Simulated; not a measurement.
The volume per atom in a series of structures.

Cell A: W (Pm-3n), 8 atoms in the cell; this is a cell whose start was taken from, or built on, an entry of a structure database, and that this text hasn't matched to a measured one; spin state with PBE: run without spin, k-point mesh 10×10×10 on the run's own vectors.
```
CELL_PARAMETERS angstrom
      5.07934     0.00000     0.00000
      0.00000     5.07934     0.00000
      0.00000     0.00000     5.07934
ATOMIC_POSITIONS crystal
  W  0.00000 0.00000 0.00000
  W  0.50000 0.50000 0.50000
  W  0.00000 0.50000 0.25000
  W  0.00000 0.50000 0.75000
  W  0.25000 0.00000 0.50000
  W  0.75000 0.00000 0.50000
  W  0.50000 0.75000 0.00000
  W  0.50000 0.25000 0.00000
```

Cell B: W (bcc, Im-3m), 1 atom in the cell; spin state with PBE: run without spin, k-point mesh 26×26×26 on the run's own vectors.
```
W
1.0
   -1.59185     1.59185     1.59185
    1.59185    -1.59185     1.59185
    1.59185     1.59185    -1.59185
W
1
Direct
  0.00000   0.00000   0.00000
```

Computed with an electronic-structure code (plane waves, PAW), the program's default PAW set. Each column's cells are at rest at that level. Cells are local rest points, mostly with their start's symmetry. The meshes named are those of the closing points.

Values (Å³):

```csv
system,PBE,r2SCAN (own geometry)
A,16.38,16.13
B,16.13,15.91
```

With PBE the value of A exceeds that of B by 0.25 Å³. With r2SCAN (own geometry) the value of A exceeds that of B by 0.22 Å³.

The program is a code for electronic structure.
